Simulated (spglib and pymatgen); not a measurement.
Space group Cmcm (No. 63); a = 6.601 Å, b = 14.557 Å, c = 6.040 Å, α = 90.00°, β = 90.00°, γ = 90.00°

| atom | site | symmetry | x | y | z |
|---|---|---|---|---|---|
| Rb | 4c | m2m | 0.0000 | 0.2124 | 0.7500 |
| Rb | 4c | m2m | 0.0000 | 0.4204 | 0.2500 |
| P | 8g | ..m | 0.1635 | 0.1056 | 0.2500 |
| Pd | 4a | 2/m.. | 0.0000 | 0.0000 | 0.0000 |

The cell is strained by +3 % along [001]; perpendicular directions and fractional coordinates are kept.

Question: What space group results, and how do the sites split?

Answer: Orthorhombic, point group mmm (order 8, from 8), Pearson symbol oS20. Sites in one of the equivalent settings:

Space group Cmcm (No. 63); a = 6.601 Å, b = 14.557 Å, c = 6.221 Å, α = β = γ = 90.00°

```
atom  site  symmetry       x       y       z
----  ----  --------  ------  ------  ------
Rb      4c       m2m  0.0000  0.2124  0.7500
Rb      4c       m2m  0.0000  0.4204  0.2500
P       8g       ..m  0.1635  0.1056  0.2500
Pd      4a     2/m..  0.0000  0.0000  0.0000
```

The structure is the DFT-relaxed one (GGA, GGA+U or r2SCAN) of Materials Project entry mp-1205714. By spglib and pymatgen, symprec 0.01 Å.
